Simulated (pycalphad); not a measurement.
Phase fractions of W-1.088Al (wt.%)

Source of the numbers: pycalphad with the COST 507 light-alloy database (1999); pressure 1 atm. No gas phase is included, though pure Al would boil below 3050 K. These are 1990s assessments: newer ones move some temperatures and phases. Amounts are mole fractions of atoms. Kinetics are ignored, which matters at the lower temperatures.

```tsv
T (K)	bcc	liquid	AL4W
3050	0.953	0.047	-
2950	0.959	0.041	-
2850	0.965	0.035	-
2750	0.971	0.029	-
2650	(withheld)	(withheld)	-
2550	0.983	0.017	-
2450	0.989	0.011	-
2350	0.996	0.004	-
2250	1.000	-	-
900	0.995	-	0.005
800	0.980	-	0.020
700	(withheld)	-	(withheld)
600	0.953	-	0.047
500	0.940	-	0.060
```

Problem. Fill in the missing entries.

Solution. 
- 2650, bcc: 0.977
- 2650, liquid: 0.023
- 700, bcc: 0.966
- 700, AL4W: 0.034

Database names, with the compositions (at.%) that they take in these runs: AL4W: Al 80 W 20.
